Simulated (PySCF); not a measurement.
Gas-phase reaction: 3 SnH2Cl2 ⇌ 2 SnHCl3 + SnH4

Energies from PySCF, thermal terms from the rigid-rotor harmonic-oscillator model, ideal gas at 1 bar. † marks an energy on the PBE0/def2-TZVP geometry and frequencies; other levels use their own. All species are closed-shell singlets. B3LYP is the form with VWN-RPA correlation. Sn: scalar-relativistic def2 core potential, no spin-orbit coupling. SnH2Cl2, SnHCl3: computed as isolated molecules; such fragments, hydroxides, amides, oligomers or adducts are transient or little studied in the gas.

```
level               ΔH°(298 K), kJ
------------------  --------------
B3LYP/def2-TZVP†                14
BLYP/def2-TZVP†         (withheld)
HF/def2-TZVP†           (withheld)
PBE/def2-TZVP†          (withheld)
PBE0/def2-TZVP                  12
r2SCAN/def2-TZVP†       (withheld)
LDA/def2-TZVP†                   4
ωB97X-V/def2-TZVP†              11
```

Problem. What belongs in the gaps?

Solution. 
- BLYP/def2-TZVP†, ΔH°(298 K), kJ: 12
- HF/def2-TZVP†, ΔH°(298 K), kJ: 20
- PBE/def2-TZVP†, ΔH°(298 K), kJ: 9
- r2SCAN/def2-TZVP†, ΔH°(298 K), kJ: 9
